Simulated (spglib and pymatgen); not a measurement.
```
YbIn4Rh
1.0
    8.74302     0.00000     0.00000
    0.00000     4.27560     0.00000
    0.00000     0.00000     7.50526
Yb In Rh
2 8 2
Direct
  0.25000   0.00000   0.40059
  0.75000   0.00000   0.59941
  0.56303   0.50000   0.31536
  0.43697   0.50000   0.68464
  0.93697   0.50000   0.31536
  0.06303   0.50000   0.68464
  0.00000   0.00000   0.00000
  0.50000   0.00000   0.00000
  0.75000   0.50000   0.93195
  0.25000   0.50000   0.06805
  0.25000   0.00000   0.80309
  0.75000   0.00000   0.19691
```

Task: Reduce this cell to its standard setting and name the space group.

Result: Orthorhombic, point group mmm, Pearson symbol oP12; the primitive cell holds 12 atoms. Sites, in one of the equivalent choices of origin:

Space group Pmma (No. 51); a = 8.7430 Å, b = 4.2756 Å, c = 7.5053 Å, α = β = γ = 90.00°

| atom | site | symmetry | x | y | z |
|---|---|---|---|---|---|
| Yb | 2e | mm2 | 0.2500 | 0.0000 | 0.4006 |
| In | 4j | .m. | 0.0630 | 0.5000 | 0.6846 |
| In | 2a | .2/m. | 0.0000 | 0.0000 | 0.0000 |
| In | 2f | mm2 | 0.2500 | 0.5000 | 0.0681 |
| Rh | 2e | mm2 | 0.7500 | 0.0000 | 0.1969 |

Structure: Materials Project mp-672274, relaxed with DFT. (spglib and pymatgen; tolerance 0.01 Å.)
